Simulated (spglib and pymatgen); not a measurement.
Space group Cmcm (No. 63); a = 3.1512 Å, b = 8.4275 Å, c = 10.7385 Å, α = β = γ = 90.00°

| atom | site | symmetry | x | y | z |
|---|---|---|---|---|---|
| Co | 4b | 2/m.. | 0.0000 | 0.5000 | 0.0000 |
| B | 8f | m.. | 0.0000 | 0.0857 | 0.6028 |
| B | 4c | m2m | 0.0000 | 0.2063 | 0.7500 |
| Mo | 8f | m.. | 0.0000 | 0.2121 | 0.1071 |
| Mo | 4c | m2m | 0.0000 | 0.4994 | 0.2500 |

All Co atoms are moved by 0.15 Å along [111], the rest is kept.

Task: Give the symmetry of the changed crystal and its independent sites.

Result: Triclinic, point group 1 (order 1, from 8), Pearson symbol aP14. Sites in one of the equivalent settings:

Space group P1 (No. 1); a = 3.1512 Å, b = 4.4987 Å, c = 10.7385 Å, α = 90.00°, β = 90.00°, γ = 110.50°

```
atom  site  symmetry       x       y       z
----  ----  --------  ------  ------  ------
Co      1a         1  0.5000  0.9786  0.4893
Co      1a         1  0.5000  0.9786  0.9893
B       1a         1  0.0857  0.1713  0.6028
B       1a         1  0.9143  0.8287  0.3972
B       1a         1  0.9143  0.8287  0.1028
B       1a         1  0.0857  0.1713  0.8972
B       1a         1  0.2063  0.4126  0.7500
B       1a         1  0.7937  0.5874  0.2500
Mo      1a         1  0.7879  0.5758  0.6071
Mo      1a         1  0.2121  0.4242  0.3929
Mo      1a         1  0.2121  0.4242  0.1071
Mo      1a         1  0.7879  0.5758  0.8929
Mo      1a         1  0.5006  0.0011  0.7500
Mo      1a         1  0.4994  0.9989  0.2500
```

Coordinates from mp-1104546 of the Materials Project (computed, not measured). (spglib and pymatgen; tolerance 0.01 Å.)
